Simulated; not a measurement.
Input (B3LYP-D3(BJ)/def2-TZVP):

Input for the program:
```yaml
crystal:
  periodic: [false, false, false]
  atoms:
    - {symbol: C, position_ang: [1.93167275, -0.23326604, 0.04954232]}
    - {symbol: C, position_ang: [0.62367020, -0.46997227, -0.30476767]}
    - {symbol: O, position_ang: [0.14385417, -1.35576820, -1.08410681]}
    - {symbol: C, position_ang: [-0.40748218, 0.47185208, 0.33305855]}
    - {symbol: O, position_ang: [-0.16589284, 1.38616152, 1.10608103]}
    - {symbol: C, position_ang: [-1.84424874, 0.18757956, -0.07585183]}
    - {symbol: H, position_ang: [2.72525610, -0.85110809, -0.35437367]}
    - {symbol: H, position_ang: [2.17803857, 0.56792434, 0.73121738]}
    - {symbol: H, position_ang: [-1.93564484, 0.24877393, -1.16158154]}
    - {symbol: H, position_ang: [-2.10172174, -0.84158171, 0.17996399]}
    - {symbol: H, position_ang: [-2.51129087, 0.89568497, 0.41709188]}
basis:
  gaussian:
    orbitals: def2-TZVP
hamiltonian:
  xc: b3lyp
  dispersion: d3bj
total_charge: -1
phonons: {temperatures: {t_min: 298.15, t_max: 298.15, t_step: 100}}
```

Output:

```
Functional definition: B3LYP
integrals: 0.13 GiB planned
1242 factors; their error is unknown
mean field: 1.25 GiB planned
mean field evaluation 1: about -8319.1943 eV, gradient 6.3e1 eV
mean field evaluation 2: about -8307.7661 eV, gradient 8.9e1 eV
mean field evaluation 4: about -8327.2844 eV, gradient 6.1e0 eV
mean field evaluation 8: about -8327.3541 eV, gradient 1.6e-1 eV
mean field evaluation 16: about -8327.3502 eV, gradient 8.1e-3 eV
mean field -8327.35017683 eV, -306.0244745179 hartree, gradient 3.9e-5 eV, S^2 0.000000; 0 other end points of the search recorded, 0 dependent functions left out
the calculation of the forces begins
reference -8327.35045183 eV, -306.0244846240 hartree; 23, 23 occupied and 193, 193 virtual orbitals, 1242 factors
these checks for a lower state are left out or cut short: stability, starts, cluster_reference, orbital_swaps, neighbouring_geometries, increment
integrals: 0.13 GiB planned
1242 factors; their error is unknown
mean field: 1.25 GiB planned
mean field -8327.34997121 eV, -306.0244669614 hartree, gradient 3.2e-6 eV, S^2 0.000000; 0 other end points of the search recorded, 0 dependent functions left out
the calculation of the forces begins
reference -8327.35024614 eV, -306.0244770649 hartree; 23, 23 occupied and 193, 193 virtual orbitals, 1242 factors
these checks for a lower state are left out or cut short: stability, starts, cluster_reference, orbital_swaps, neighbouring_geometries, increment
integrals: 0.13 GiB planned
1242 factors; their error is unknown
mean field: 1.25 GiB planned
mean field evaluation 32: about -8327.3539 eV, gradient 3.9e-4 eV
mean field -8327.34998479 eV, -306.0244674605 hartree, gradient 3.2e-6 eV, S^2 0.000000; 0 other end points of the search recorded, 0 dependent functions left out
the calculation of the forces begins
reference -8327.35025986 eV, -306.0244775692 hartree; 23, 23 occupied and 193, 193 virtual orbitals, 1242 factors
these checks for a lower state are left out or cut short: stability, starts, cluster_reference, orbital_swaps, neighbouring_geometries, increment
integrals: 0.13 GiB planned
1242 factors; their error is unknown
mean field: 1.25 GiB planned
mean field -8327.35010366 eV, -306.0244718287 hartree, gradient 3.2e-6 eV, S^2 0.000000; 0 other end points of the search recorded, 0 dependent functions left out
the calculation of the forces begins
reference -8327.35037862 eV, -306.0244819336 hartree; 23, 23 occupied and 193, 193 virtual orbitals, 1242 factors
these checks for a lower state are left out or cut short: stability, starts, cluster_reference, orbital_swaps, neighbouring_geometries, increment
integrals: 0.13 GiB planned
1242 factors; their error is unknown
mean field: 1.25 GiB planned
mean field -8327.35002353 eV, -306.0244688840 hartree, gradient 3.2e-6 eV, S^2 0.000000; 0 other end points of the search recorded, 0 dependent functions left out
the calculation of the forces begins
reference -8327.35029856 eV, -306.0244789913 hartree; 23, 23 occupied and 193, 193 virtual orbitals, 1242 factors
these checks for a lower state are left out or cut short: stability, starts, cluster_reference, orbital_swaps, neighbouring_geometries, increment
integrals: 0.13 GiB planned
1242 factors; their error is unknown
mean field: 1.25 GiB planned
mean field -8327.34997375 eV, -306.0244670546 hartree, gradient 3.2e-6 eV, S^2 0.000000; 0 other end points of the search recorded, 0 dependent functions left out
the calculation of the forces begins
reference -8327.35024878 eV, -306.0244771618 hartree; 23, 23 occupied and 193, 193 virtual orbitals, 1242 factors
these checks for a lower state are left out or cut short: stability, starts, cluster_reference, orbital_swaps, neighbouring_geometries, increment
integrals: 0.13 GiB planned
[...]
1242 factors; their error is unknown
mean field: 1.25 GiB planned
mean field -8327.35008045 eV, -306.0244709758 hartree, gradient 3.2e-6 eV, S^2 0.000000; 0 other end points of the search recorded, 0 dependent functions left out
the calculation of the forces begins
reference -8327.35035550 eV, -306.0244810839 hartree; 23, 23 occupied and 193, 193 virtual orbitals, 1242 factors
these checks for a lower state are left out or cut short: stability, starts, cluster_reference, orbital_swaps, neighbouring_geometries, increment
integrals: 0.13 GiB planned
1242 factors; their error is unknown
mean field: 1.25 GiB planned
mean field -8327.35006372 eV, -306.0244703611 hartree, gradient 3.2e-6 eV, S^2 0.000000; 0 other end points of the search recorded, 0 dependent functions left out
the calculation of the forces begins
reference -8327.35033867 eV, -306.0244804653 hartree; 23, 23 occupied and 193, 193 virtual orbitals, 1242 factors
these checks for a lower state are left out or cut short: stability, starts, cluster_reference, orbital_swaps, neighbouring_geometries, increment
integrals: 0.13 GiB planned
1242 factors; their error is unknown
mean field: 1.25 GiB planned
mean field -8327.35018337 eV, -306.0244747582 hartree, gradient 3.2e-6 eV, S^2 0.000000; 0 other end points of the search recorded, 0 dependent functions left out
the calculation of the forces begins
reference -8327.35045842 eV, -306.0244848659 hartree; 23, 23 occupied and 193, 193 virtual orbitals, 1242 factors
these checks for a lower state are left out or cut short: stability, starts, cluster_reference, orbital_swaps, neighbouring_geometries, increment
integrals: 0.13 GiB planned
1242 factors; their error is unknown
mean field: 1.25 GiB planned
mean field evaluation 256: about -8327.3537 eV, gradient 5.3e-1 eV
mean field -8327.35014590 eV, -306.0244733812 hartree, gradient 3.2e-6 eV, S^2 0.000000; 0 other end points of the search recorded, 0 dependent functions left out
the calculation of the forces begins
reference -8327.35042086 eV, -306.0244834858 hartree; 23, 23 occupied and 193, 193 virtual orbitals, 1242 factors
these checks for a lower state are left out or cut short: stability, starts, cluster_reference, orbital_swaps, neighbouring_geometries, increment
integrals: 0.13 GiB planned
1242 factors; their error is unknown
mean field: 1.25 GiB planned
mean field -8327.35013441 eV, -306.0244729588 hartree, gradient 3.2e-6 eV, S^2 0.000000; 0 other end points of the search recorded, 0 dependent functions left out
the calculation of the forces begins
reference -8327.35040941 eV, -306.0244830650 hartree; 23, 23 occupied and 193, 193 virtual orbitals, 1242 factors
these checks for a lower state are left out or cut short: stability, starts, cluster_reference, orbital_swaps, neighbouring_geometries, increment
integrals: 0.13 GiB planned
1242 factors; their error is unknown
mean field: 1.25 GiB planned
mean field -8327.35019179 eV, -306.0244750676 hartree, gradient 3.2e-6 eV, S^2 0.000000; 0 other end points of the search recorded, 0 dependent functions left out
the calculation of the forces begins
reference -8327.35046679 eV, -306.0244851736 hartree; 23, 23 occupied and 193, 193 virtual orbitals, 1242 factors
these checks for a lower state are left out or cut short: stability, starts, cluster_reference, orbital_swaps, neighbouring_geometries, increment
integrals: 0.13 GiB planned
1242 factors; their error is unknown
mean field: 1.25 GiB planned
mean field -8327.35016856 eV, -306.0244742140 hartree, gradient 3.2e-6 eV, S^2 0.000000; 0 other end points of the search recorded, 0 dependent functions left out
the calculation of the forces begins
reference -8327.35044357 eV, -306.0244843202 hartree; 23, 23 occupied and 193, 193 virtual orbitals, 1242 factors
these checks for a lower state are left out or cut short: stability, starts, cluster_reference, orbital_swaps, neighbouring_geometries, increment
integrals: 0.13 GiB planned
1242 factors; their error is unknown
mean field: 1.26 GiB planned
mean field evaluation 288: about -8327.3502 eV, gradient 7.7e-3 eV
mean field -8327.35015926 eV, -306.0244738721 hartree, gradient 3.2e-6 eV, S^2 0.000000; 0 other end points of the search recorded, 0 dependent functions left out
the calculation of the forces begins
reference -8327.35043426 eV, -306.0244839782 hartree; 23, 23 occupied and 193, 193 virtual orbitals, 1242 factors
these checks for a lower state are left out or cut short: stability, starts, cluster_reference, orbital_swaps, neighbouring_geometries, increment
integrals: 0.13 GiB planned
1242 factors; their error is unknown
mean field: 1.25 GiB planned
mean field -8327.35006111 eV, -306.0244702653 hartree, gradient 3.2e-6 eV, S^2 0.000000; 0 other end points of the search recorded, 0 dependent functions left out
the calculation of the forces begins
reference -8327.35033607 eV, -306.0244803698 hartree; 23, 23 occupied and 193, 193 virtual orbitals, 1242 factors
these checks for a lower state are left out or cut short: stability, starts, cluster_reference, orbital_swaps, neighbouring_geometries, increment
integrals: 0.13 GiB planned
1242 factors; their error is unknown
mean field: 1.25 GiB planned
mean field -8327.35008947 eV, -306.0244713075 hartree, gradient 3.2e-6 eV, S^2 0.000000; 0 other end points of the search recorded, 0 dependent functions left out
the calculation of the forces begins
reference -8327.35036452 eV, -306.0244814151 hartree; 23, 23 occupied and 193, 193 virtual orbitals, 1242 factors
these checks for a lower state are left out or cut short: stability, starts, cluster_reference, orbital_swaps, neighbouring_geometries, increment
integrals: 0.13 GiB planned
1242 factors; their error is unknown
mean field: 1.25 GiB planned
mean field -8327.35011501 eV, -306.0244722461 hartree, gradient 3.2e-6 eV, S^2 0.000000; 0 other end points of the search recorded, 0 dependent functions left out
the calculation of the forces begins
reference -8327.35039007 eV, -306.0244823541 hartree; 23, 23 occupied and 193, 193 virtual orbitals, 1242 factors
these checks for a lower state are left out or cut short: stability, starts, cluster_reference, orbital_swaps, neighbouring_geometries, increment
integrals: 0.13 GiB planned
1242 factors; their error is unknown
mean field: 1.25 GiB planned
mean field evaluation 320: about -8327.3501 eV, gradient 3.2e-6 eV
mean field -8327.35009920 eV, -306.0244716649 hartree, gradient 3.2e-6 eV, S^2 0.000000; 0 other end points of the search recorded, 0 dependent functions left out
the calculation of the forces begins
reference -8327.35037415 eV, -306.0244817691 hartree; 23, 23 occupied and 193, 193 virtual orbitals, 1242 factors
these checks for a lower state are left out or cut short: stability, starts, cluster_reference, orbital_swaps, neighbouring_geometries, increment
integrals: 0.13 GiB planned
1242 factors; their error is unknown
mean field: 1.25 GiB planned
mean field -8327.35012902 eV, -306.0244727608 hartree, gradient 3.2e-6 eV, S^2 0.000000; 0 other end points of the search recorded, 0 dependent functions left out
the calculation of the forces begins
reference -8327.35040399 eV, -306.0244828658 hartree; 23, 23 occupied and 193, 193 virtual orbitals, 1242 factors
these checks for a lower state are left out or cut short: stability, starts, cluster_reference, orbital_swaps, neighbouring_geometries, increment
integrals: 0.13 GiB planned
1242 factors; their error is unknown
mean field: 1.25 GiB planned
mean field -8327.35016353 eV, -306.0244740291 hartree, gradient 3.2e-6 eV, S^2 0.000000; 0 other end points of the search recorded, 0 dependent functions left out
the calculation of the forces begins
reference -8327.35043856 eV, -306.0244841363 hartree; 23, 23 occupied and 193, 193 virtual orbitals, 1242 factors
Total energy: -8327.73212071 eV, -306.0385106966 hartree
Atom 0 at     1.931673    -0.233266     0.049542 Å, force     0.000873     0.000632     0.000622 eV/Å
Atom 1 at     0.623670    -0.469972    -0.304768 Å, force    -0.000738     0.000473     0.000293 eV/Å
Atom 2 at     0.143854    -1.355768    -1.084107 Å, force     0.000113    -0.000822    -0.000654 eV/Å
Atom 3 at    -0.407482     0.471852     0.333059 Å, force     0.000259     0.000459     0.000405 eV/Å
Atom 4 at    -0.165893     1.386162     1.106081 Å, force    -0.000244    -0.000686    -0.000588 eV/Å
Atom 5 at    -1.844249     0.187580    -0.075852 Å, force     0.000132    -0.000126    -0.000086 eV/Å
Atom 6 at     2.725256    -0.851108    -0.354374 Å, force    -0.000268    -0.000248    -0.000235 eV/Å
Atom 7 at     2.178039     0.567924     0.731217 Å, force    -0.000332    -0.000069    -0.000097 eV/Å
Atom 8 at    -1.935645     0.248774    -1.161582 Å, force     0.000011     0.000204     0.000228 eV/Å
Atom 9 at    -2.101722    -0.841582     0.179964 Å, force     0.000020     0.000263     0.000156 eV/Å
Atom 10 at    -2.511291     0.895685     0.417092 Å, force     0.000176    -0.000080    -0.000043 eV/Å
Dipole moment:    -0.585061     0.301181     0.172361 e Å
Vibrations: 28.35 99.84 282.84 389.38 394.07 513.14 548.95 633.23 645.73 702.66 729.61 942.37 1011.82 1024.19 1155.99 1283.14 1356.81 1434.72 1446.71 1449.90 1599.76 1713.65 3032.94 3098.26 3114.88 3129.88 3226.10 cm⁻¹, zero-point energy 2.169036 eV
```

It need not be the lowest isomer of its formula. Whether it binds its extra electron was not tested at this geometry.
